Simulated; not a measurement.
Unnamed-code run on MoRu (P-6m2, 2 atoms in the cell): self-consistent single point.

Method of the run: LDA (PW92), harder PAW files (source: dft) made with PBE (plane waves; the unnamed code).

```
MoRu
1.0
    2.77741     0.00000     0.00000
   -1.38871     2.40531     0.00000
    0.00000     0.00000     4.46371
Mo Ru
1 1
Direct
  0.66667   0.33333   0.00000
  0.33333   0.66667   0.50000
```

Reference input (self-consistent single point, DFT, LDA (PW92), plane waves, harder PAW files (source: dft) made with PBE): basis.ecutwfc = 660 eV; kpoints.mp_grid.grid = 11 11 6; hamiltonian.xc = lda; hamiltonian.pseudopotentials = {kind: paw, source: dft}; scf.occupations.method = cold; scf.occupations.width = 0.1 eV. This run's input differs from it in these lines:

Input for the unnamed code:
```diff
@@ -10,3 +10,3 @@
 basis:
-  ecutwfc: 660.0 eV
+  ecutwfc: 330.0 eV
 kpoints:
```

The program printed (abridged):

```
SCF iter   1: F=—  HF=-10598.009004 eV  |F-HF|=—  |Δ(HF+E_count)|=         —  Δρ=1.79e-1  dr2=1.25e1  ethr=3.10e-3  ⟨swp⟩=4.3  Hψ=4629  notcnv=0
all-band conjugate gradients solve this SCF's bands
preconditioner: auto → none
SCF iter   2: F=—  HF=-10596.157668 eV  |F-HF|=—  |Δ(HF+E_count)|=    1.85e0  S|Δr|=    0.00e0  Δρ=1.19e-1  dr2=6.31e0  ethr=3.10e-3  ⟨swp⟩=2.2  Hψ=2803  notcnv=0  defer=6
   [... lines left out ...]
SCF iter   7: F=—  HF=-10595.026050 eV  |F-HF|=—  |Δ(HF+E_count)|=   7.50e-6  S|Δr|=    0.00e0  Δρ=1.20e-4  dr2=7.20e-6  ethr=4.29e-7  ⟨swp⟩=1.0  Hψ=1206  notcnv=0  defer=8
SCF iter   8: F=—  HF=-10595.026064 eV  |F-HF|=—  |Δ(HF+E_count)|=   1.38e-5  S|Δr|=    0.00e0  Δρ=1.11e-5  dr2=5.00e-8  ethr=3.33e-10  ⟨swp⟩=4.2  Hψ=4866  notcnv=0
SCF iter   9: F=-10595.026064 eV  HF=-10595.026064 eV  |F-HF|=1.22e-9  |Δ(HF+E_count)|=   7.99e-9  S|Δr|=    0.00e0  Δρ=1.80e-6  dr2=1.37e-9  ethr=1.67e-10  ⟨swp⟩=2.1  Hψ=3906  notcnv=0
SCF 1 converged in 9 iterations: F = -10595.026064 eV  dr2 = 1.37e-9
Stability not checked (fill_not_monotonic)
Free energy (F): -10595.026064 eV
Internal energy: -10595.027278 eV  (E = F + TS)
E sigma→0 (E₀):  -10595.026469 eV
Entropy (-TS):   0.001214 eV (0.607 meV/atom)
Fermi energy:    21.084501 eV
--- Forces (eV/Å), atoms counted from 1 ---
  atom   1  Mo     0.00000000    -0.00000000     0.00000000
  atom   2  Ru     0.00000000     0.00000000     0.00000000
--- Stress (GPa, compression-positive) ---
      -15.832670       0.000000       0.000000
        0.000000     -15.832670       0.000000
        0.000000       0.000000     -22.527470
  P = ⅓ Tr σ = -18.0643 GPa (-180.643 kbar)
  The stress holds the Pulay correction. Without it, at fixed plane waves, as pw.x and ABINIT print it: P = -188.8933 GPa
```

The run converged in 9 iterations. Against the reference run the free energy goes up by 3.82 eV/atom and the pressure goes from -16.36 to -18.06 GPa.

The starting cell comes from a database of computed structures (which also holds hypothetical and non-ambient phases and stackings), without a prior relaxation at this level. Spin polarisation is off. The unnamed code's pressure includes its estimate of the finite-basis (Pulay) stress. Without the estimate this run gives -188.89 GPa. The cutoff lies below the one recommended for these files.
